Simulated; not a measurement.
Job for Cl2F2HMoN, SMILES [NH]=[Mo]([F])([F])([Cl])[Cl], multiplicity 1, PBE-D3(BJ)/def2-SVP.

Input for the program:
```yaml
crystal:
  periodic: [false, false, false]
  atoms:
    - {symbol: Mo, position_ang: [0.00000000, -0.00000000, -0.12964680]}
    - {symbol: N, position_ang: [-0.00000000, -0.00000000, -1.81268387]}
    - {symbol: H, position_ang: [-0.00000001, 0.00000000, -2.83272496]}
    - {symbol: F, position_ang: [1.81114561, 0.00000000, 0.29156088]}
    - {symbol: F, position_ang: [-1.81114560, 0.00000001, 0.29156088]}
    - {symbol: Cl, position_ang: [-0.00000000, -2.23664637, 0.46231123]}
    - {symbol: Cl, position_ang: [-0.00000000, 2.23664637, 0.46231123]}
basis:
  gaussian:
    orbitals: def2-SVP
hamiltonian:
  xc: pbe
  dispersion: d3bj
relax: {f_tol: 0.002, max_steps: 200}
```

Log of the run:

```
WARN dft: RAYON_NUM_THREADS=1 ignored (pool sized by the plan → 1); use --threads N
Functional definition: PBE
integrals: 0.06 GiB planned
1219 factors; their error is unknown
mean field: 0.34 GiB planned
mean field evaluation 1: about -33803.0713 eV, gradient 8.8e1 eV
mean field evaluation 2: about -33602.4943 eV, gradient 2.8e2 eV
mean field evaluation 4: about -33803.9913 eV, gradient 7.3e1 eV
mean field evaluation 8: about -33817.4775 eV, gradient 6.1e-1 eV
mean field evaluation 16: about -33817.4183 eV, gradient 4.9e-3 eV
mean field -33817.41826484 eV, -1242.7671989637 hartree, gradient 6.0e-5 eV, S^2 0.000000; 0 other end points of the search recorded, 0 dependent functions left out
the calculation of the forces begins
reference -33817.41833618 eV, -1242.7672015851 hartree; 37, 37 occupied and 77, 77 virtual orbitals, 1219 factors
relax step   1: F+E_penalty+E_count = -33817.65003419 eV  Δ(F+E_penalty+E_count) = +0.000e0 eV  max|allowed force component| = 6.464e-1 eV/Å  Δτ_max = 0.0000 Å  (35 SCF iters, accepted)
these checks for a lower state are left out or cut short: starts, cluster_reference, orbital_swaps, neighbouring_geometries, increment
integrals: 0.06 GiB planned
1219 factors; their error is unknown
mean field: 0.34 GiB planned
mean field -33817.42666757 eV, -1242.7675077582 hartree, gradient 2.4e-5 eV, S^2 0.000000; 0 other end points of the search recorded, 0 dependent functions left out
the calculation of the forces begins
reference -33817.42673891 eV, -1242.7675103800 hartree; 37, 37 occupied and 77, 77 virtual orbitals, 1219 factors
relax step   2: F+E_penalty+E_count = -33817.65786251 eV  Δ(F+E_penalty+E_count) = -7.828e-3 eV  max|allowed force component| = 6.210e-2 eV/Å  Δτ_max = 0.0101 Å  (33 SCF iters, accepted)
these checks for a lower state are left out or cut short: starts, cluster_reference, orbital_swaps, neighbouring_geometries, increment
integrals: 0.06 GiB planned
1219 factors; their error is unknown
mean field: 0.33 GiB planned
mean field evaluation 32: about -33817.4877 eV, gradient 4.1e-1 eV
mean field -33817.42694943 eV, -1242.7675181161 hartree, gradient 2.6e-5 eV, S^2 0.000000; 0 other end points of the search recorded, 0 dependent functions left out
the calculation of the forces begins
reference -33817.42702078 eV, -1242.7675207384 hartree; 37, 37 occupied and 77, 77 virtual orbitals, 1219 factors
relax step   3: F+E_penalty+E_count = -33817.65814162 eV  Δ(F+E_penalty+E_count) = -2.791e-4 eV  max|allowed force component| = 3.965e-3 eV/Å  Δτ_max = 0.0036 Å  (34 SCF iters, accepted)
these checks for a lower state are left out or cut short: starts, cluster_reference, orbital_swaps, neighbouring_geometries, increment
integrals: 0.06 GiB planned
1219 factors; their error is unknown
mean field: 0.33 GiB planned
mean field -33817.42694022 eV, -1242.7675177779 hartree, gradient 6.2e-5 eV, S^2 0.000000; 0 other end points of the search recorded, 0 dependent functions left out
the calculation of the forces begins
reference -33817.42701158 eV, -1242.7675204002 hartree; 37, 37 occupied and 77, 77 virtual orbitals, 1219 factors
relax step   4: F+E_penalty+E_count = -33817.65814490 eV  Δ(F+E_penalty+E_count) = -3.285e-6 eV  max|allowed force component| = 1.749e-3 eV/Å  Δτ_max = 0.0005 Å  (23 SCF iters, accepted)
integrals: 0.06 GiB planned
1219 factors; their error is unknown
mean field: 0.33 GiB planned
mean field evaluation 64: about -33817.4269 eV, gradient 9.7e-4 eV
mean field -33817.42694022 eV, -1242.7675177779 hartree, gradient 6.2e-5 eV, S^2 0.000000; 1 other end points of the search recorded, 0 dependent functions left out
the calculation of the forces begins
reference -33817.42701158 eV, -1242.7675204002 hartree; 37, 37 occupied and 77, 77 virtual orbitals, 1219 factors
Total energy: -33817.65821626 eV, -1242.7760170154 hartree
Atom 0 at     0.000000     0.000000    -0.123059 Å, force    -0.000000     0.000000    -0.001749 eV/Å
Atom 1 at    -0.000000     0.000000    -1.819135 Å, force    -0.000000    -0.000000     0.000129 eV/Å
Atom 2 at    -0.000000    -0.000000    -2.845267 Å, force    -0.000000     0.000000     0.000490 eV/Å
Atom 3 at     1.819429    -0.000000     0.301317 Å, force    -0.000430    -0.000000     0.000851 eV/Å
Atom 4 at    -1.819429     0.000000     0.301317 Å, force     0.000430     0.000000     0.000851 eV/Å
Atom 5 at     0.000000    -2.240607     0.458758 Å, force     0.000000    -0.000512    -0.000286 eV/Å
Atom 6 at    -0.000000     2.240607     0.458758 Å, force    -0.000000     0.000512    -0.000286 eV/Å
Dipole moment:     0.000000    -0.000000    -0.587705 e Å
```

Self-consistency was reached.
